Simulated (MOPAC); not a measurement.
MOPAC input (PM3):

```
PM3 PRECISE GNORM=0.05 LET XYZ GEO-OK AUX(PRECISION=9) THREADS=1
C2N2

N    -0.00000000 1   -0.00000000 1   -1.84027993 1
C    -0.00000000 1   -0.00000000 1   -0.68801003 1
C     0.00000000 1    0.00000000 1    0.68801003 1
N     0.00000000 1    0.00000000 1    1.84027993 1
```

Question: What heat of formation does the run end on?

Answer: 77.44 kcal/mol.
